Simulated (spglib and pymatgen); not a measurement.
Simulated powder pattern, Cu Kα1, λ = 1.54056 Å (kinematic, ideal powder, no thermal factors, no anomalous dispersion; the 14 strongest lines at most, above 1 %, up to 2θ = 90°):

| 2θ (°) | I/Imax (%) |
|---|---|
| 27.70 | 12 |
| 33.52 | 15 |
| 33.63 | 59 |
| 33.79 | 44 |
| 35.15 | 36 |
| 35.56 | 100 |
| 39.78 | 39 |
| 41.88 | 30 |
| 44.45 | 36 |
| 44.93 | 38 |
| 51.58 | 11 |
| 58.29 | 17 |
| 65.05 | 23 |
| 74.26 | 14 |

Problem. Which structure gives this pattern?
A. YZnPd, P-62m (No. 189), a = b = 7.2446 Å, c = 3.8719 Å, α = β = 90.00°, γ = 120.00°
B. TmZnRh, Pnma (No. 62), a = 6.8183 Å, b = 3.9656 Å, c = 8.0052 Å, α = β = γ = 90.00°
C. TmZnPd, Pnma (No. 62), a = 7.0363 Å, b = 4.0316 Å, c = 8.2104 Å, α = β = γ = 90.00°
D. TmZnGe, P6₃/mmc (No. 194), a = b = 4.1579 Å, c = 15.4586 Å, α = β = 90.00°, γ = 120.00°

Solution. C, TmZnPd, Pnma (No. 62), a = 7.0363 Å, b = 4.0316 Å, c = 8.2104 Å, α = β = γ = 90.00°

Other candidates: TmZnRh, DFT-relaxed, Materials Project mp-1207955; TmZnGe, DFT-relaxed, Materials Project mp-1207947; YZnPd, DFT-relaxed, Materials Project mp-1078813.

Coordinates from mp-1103059 of the Materials Project (computed, not measured). Worked out with spglib and pymatgen to 0.01 Å.
